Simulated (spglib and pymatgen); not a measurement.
Sm$_{6}$Ni$_{20}$As$_{13}$ in P-6

Space group P-6 (No. 174); a = 13.070 Å, b = 13.070 Å, c = 3.921 Å, α = 90.00°, β = 90.00°, γ = 120.00°

```
atom  site  symmetry       x       y       z
----  ----  --------  ------  ------  ------
Sm      3j       m..  0.5196  0.1357  0.0000
Sm      3k       m..  0.1459  0.1996  0.5000
Ni      3j       m..  0.1358  0.5567  0.0000
Ni      1f      -6..  0.6667  0.3333  0.5000
Ni      3k       m..  0.2694  0.5234  0.5000
Ni      1a      -6..  0.0000  0.0000  0.0000
Ni      3j       m..  0.3553  0.2517  0.0000
Ni      3k       m..  0.0220  0.5964  0.5000
Ni      3k       m..  0.3104  0.0794  0.5000
Ni      3j       m..  0.0890  0.3461  0.0000
As      3k       m..  0.4684  0.2817  0.5000
As      3k       m..  0.0592  0.4340  0.5000
As      3j       m..  0.1974  0.0540  0.0000
As      3j       m..  0.2871  0.3880  0.0000
As      1c      -6..  0.3333  0.6667  0.0000
```

Q: List all atoms of the conventional cell.

A: 39 atoms, in fractional coordinates:

```
atom       x       y       z
----  ------  ------  ------
Sm    0.5196  0.1357  0.0000
Sm    0.6161  0.4804  0.0000
Sm    0.8643  0.3839  0.0000
Sm    0.0537  0.8541  0.5000
Sm    0.1459  0.1996  0.5000
Sm    0.8004  0.9463  0.5000
Ni    0.1358  0.5567  0.0000
Ni    0.4209  0.8642  0.0000
Ni    0.4433  0.5791  0.0000
Ni    0.6667  0.3333  0.5000
Ni    0.2540  0.7306  0.5000
Ni    0.2694  0.5234  0.5000
Ni    0.4766  0.7460  0.5000
Ni    0.0000  0.0000  0.0000
Ni    0.3553  0.2517  0.0000
Ni    0.7483  0.1036  0.0000
Ni    0.8964  0.6447  0.0000
Ni    0.0220  0.5964  0.5000
Ni    0.4036  0.4256  0.5000
Ni    0.5744  0.9780  0.5000
Ni    0.3104  0.0794  0.5000
Ni    0.7690  0.6896  0.5000
Ni    0.9206  0.2310  0.5000
Ni    0.0890  0.3461  0.0000
Ni    0.2571  0.9110  0.0000
Ni    0.6539  0.7429  0.0000
As    0.4684  0.2817  0.5000
As    0.7183  0.1867  0.5000
As    0.8133  0.5316  0.5000
As    0.0592  0.4340  0.5000
As    0.3748  0.9408  0.5000
As    0.5660  0.6252  0.5000
As    0.1974  0.0540  0.0000
As    0.8566  0.8026  0.0000
As    0.9460  0.1434  0.0000
As    0.1009  0.7129  0.0000
As    0.2871  0.3880  0.0000
As    0.6120  0.8991  0.0000
As    0.3333  0.6667  0.0000
```

The structure is the DFT-relaxed one (GGA, GGA+U or r2SCAN) of Materials Project entry mp-1209077. Analysis: spglib and pymatgen, 0.01 Å.
